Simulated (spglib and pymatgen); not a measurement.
## Ho6WO12: a form to analyse

Space group R-3, hexagonal axes (No. 148); a = b = 10.0999 Å, c = 9.6220 Å, α = β = 90.00°, γ = 120.00°

```tsv
atom	site	symmetry	x	y	z
Ho	18f	1	0.1223	0.4125	0.0197
W	3a	-3.	0.0000	0.0000	0.0000
O	18f	1	0.1082	0.6344	0.0679
O	18f	1	0.1801	0.0398	0.1102
```

Question: List the spots of the zero-order Laue zone for the beam along [210].

Answer: one of each Friedel pair, out to 0.67 1/Å (kinematic intensities, thin crystal, no double diffraction; above 0.5 % of the strongest):

```tsv
hkl	g (1/Å)	d (Å)	I (%)
1 -2 0	0.198	5.050	1.2
003	0.312	3.207	100
1 -2 3	0.369	2.707	4.1
2 -4 0	0.396	2.525	1.0
2 -4 -3	0.504	1.984	1.2
3 -6 0	0.594	1.683	1.6
006	0.624	1.604	11
1 -2 6	0.654	1.528	2.2
1 -2 -6	0.654	1.528	1.7
3 -6 3	0.671	1.491	0.7
3 -6 -3	0.671	1.491	0.7
```

Structure: Materials Project mp-19065, relaxed with DFT. (spglib and pymatgen; tolerance 0.01 Å.)
